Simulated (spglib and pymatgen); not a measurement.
KZn13: a form to analyse

This cell was written in a non-standard basis with a shifted origin.

```yaml
crystal:
  lattice:
    - [-11.23618, -8.81093, 4.26229]
    - [-7.26436, -4.22661, -1.83900]
    - [-3.28806, -8.23681, -8.32934]
  atoms:
    - { symbol: K, position: [0.62031, 0.91650, 0.41518] }
    - { symbol: K, position: [0.62031, 0.91650, 0.91518] }
    - { symbol: Zn, position: [0.48069, 0.69574, 0.72669] }
    - { symbol: Zn, position: [0.48069, 0.45838, 0.46405] }
    - { symbol: Zn, position: [0.12031, 0.41650, 0.66518] }
    - { symbol: Zn, position: [0.75993, 0.37462, 0.86631] }
    - { symbol: Zn, position: [0.12031, 0.05612, 0.46405] }
    - { symbol: Zn, position: [0.12031, 0.17914, 0.96405] }
    - { symbol: Zn, position: [0.48069, 0.93310, 0.22669] }
    - { symbol: Zn, position: [0.35767, 0.94178, 0.46405] }
    - { symbol: Zn, position: [0.75993, 0.89990, 0.10367] }
    - { symbol: Zn, position: [0.88295, 0.25160, 0.36631] }
    - { symbol: Zn, position: [0.35767, 0.58140, 0.96405] }
    - { symbol: Zn, position: [0.12031, 0.77688, 0.86631] }
    - { symbol: Zn, position: [0.12031, 0.65386, 0.36631] }
    - { symbol: Zn, position: [0.12031, 0.17914, 0.60367] }
    - { symbol: Zn, position: [0.35767, 0.30216, 0.60367] }
    - { symbol: Zn, position: [0.75993, 0.13726, 0.60367] }
    - { symbol: Zn, position: [0.88295, 0.89122, 0.86631] }
    - { symbol: Zn, position: [0.75993, 0.13726, 0.36631] }
    - { symbol: Zn, position: [0.88295, 0.53084, 0.72669] }
    - { symbol: Zn, position: [0.12031, 0.65386, 0.72669] }
    - { symbol: Zn, position: [0.88295, 0.89122, 0.22669] }
    - { symbol: Zn, position: [0.12031, 0.05612, 0.22669] }
    - { symbol: Zn, position: [0.35767, 0.94178, 0.10367] }
    - { symbol: Zn, position: [0.48069, 0.69574, 0.96405] }
    - { symbol: Zn, position: [0.12031, 0.77688, 0.10367] }
    - { symbol: Zn, position: [0.12031, 0.41650, 0.16518] }
```

### Question
Reduce this cell to its standard setting and name the space group.

### Answer
Cubic, point group m-3m, Pearson symbol cF112; the primitive cell holds 28 atoms. Sites, in one of the equivalent choices of origin:

Space group Fm-3c (No. 226); a = b = c = 12.167 Å, α = β = γ = 90.00°

```tsv
atom	site	symmetry	x	y	z
K	8a	432	0.2500	0.2500	0.2500
Zn	96i	m..	0.0000	0.1187	0.1802
Zn	8b	m-3.	0.0000	0.0000	0.0000
```

Structure: Materials Project mp-784, relaxed with DFT. By spglib and pymatgen, symprec 0.01 Å.
